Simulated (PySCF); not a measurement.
Gas-phase reaction: 4 SiHF + 2 F → 3 SiF2 + SiH4

Energies from PySCF, thermal terms from the rigid-rotor harmonic-oscillator model, ideal gas at 1 bar. † marks an energy on the PBE0/def2-TZVP geometry and frequencies; other levels use their own. MP2 and CCSD(T) freeze the core. 6-31G* has spherical d functions here. Open shells (unrestricted): F (multiplicity 2, electronic degeneracy 6); the rest are closed-shell singlets. Spin-orbit splitting is ignored; it lowers the true energy and changes the entropy of F. B3LYP is the form with VWN-RPA correlation. SiHF: computed as isolated molecules; such fragments, hydroxides, amides, oligomers or adducts are transient or little studied in the gas. MP2 isn't extrapolated to the basis-set limit; its ΔH°(298 K) is -1365.0 kJ in def2-SVP and -1449.8 kJ in def2-TZVPP. CCSD(T) isn't extrapolated to the basis-set limit; its ΔH°(298 K) is -1280.5 kJ in def2-SVP and -1362.5 kJ in def2-TZVPP. The harmonic model lacks anharmonicity and excited electronic states, which grow with temperature; levels with a mode under 35 cm⁻¹ are left out.

```csv
level,"ΔE electronic, kJ","ΔH°(298 K), kJ","ΔS°(298 K), J/K","ΔG°(1200 K), kJ"
B3LYP/6-31G*,-1381,-1359,-301,-991
B3LYP/def2-TZVP†,-1387,-1366,-302,-998
CCSD(T)/def2-SVP†,-1302,-1280,-302,-912
HF/6-31G*,-1104,-1082,-304,-711
M06-2X/def2-TZVP†,-1416,-1395,-302,-1026
MP2/def2-SVP†,-1386,-1365,-302,-997
MP2/def2-TZVPP†,-1471,-1450,-302,-1082
PBE/def2-SVP,-1414,-1393,-300,-1027
PBE0/def2-SVP†,-1358,-1337,-302,-969
r2SCAN/def2-TZVP†,-1435,-1413,-302,-1045
LDA/def2-TZVP†,-1610,-1589,-302,-1221
```
ΔH° is lowest at LDA/def2-TZVP† and highest at HF/6-31G*. No reference value is set beside these.
